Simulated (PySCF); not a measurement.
Gas-phase reaction: 3 SiHF₂ ⇌ 2 SiHF + SiF₄ + H

Method: PySCF energies plus ideal-gas RRHO corrections (1 bar). † marks an energy on the PBE0/def2-TZVP geometry and frequencies; other levels use their own. MP2 freezes the core. 6-31G* has spherical d functions here. Open shells (unrestricted): SiHF₂ (multiplicity 2), H (multiplicity 2); the rest are closed-shell singlets. B3LYP is the form with VWN-RPA correlation. SiHF₂, SiHF: computed as isolated molecules; such fragments, hydroxides, amides, oligomers or adducts are transient or little studied in the gas. MP2 isn't extrapolated to the basis-set limit; its ΔH°(298 K) is 64.7 kJ in def2-SVP and 79.7 kJ in def2-TZVPP. The harmonic model lacks anharmonicity and excited electronic states, which grow with temperature; levels with a mode under 35 cm⁻¹ are left out.

ΔH° and ΔS° at 298 K: B3LYP/6-31G* 71 kJ, 61 J/K; HF/6-31G* 85 kJ, 61 J/K; MP2/def2-SVP† 65 kJ, 60 J/K; MP2/def2-TZVPP† 80 kJ, 60 J/K; PBE/def2-SVP 97 kJ, 60 J/K.

Problem. With the heat capacities included, give log10 K (1 bar) at 500, 1000, 1600, 1800, 2500 K from B3LYP/6-31G*, HF/6-31G*, MP2/def2-SVP†, MP2/def2-TZVPP†, PBE/def2-SVP.

Solution. 
```tsv
T (K)	B3LYP/6-31G*	HF/6-31G*	MP2/def2-SVP†	MP2/def2-TZVPP†	PBE/def2-SVP
500	-4.2	-5.6	-3.5	-5.1	-6.9
1000	-0.2	-0.9	0.1	-0.7	-1.6
1600	1.3	1.0	1.5	1.0	0.4
1800	1.6	1.3	1.7	1.3	0.8
2500	2.2	2.1	2.3	2.0	1.6
```
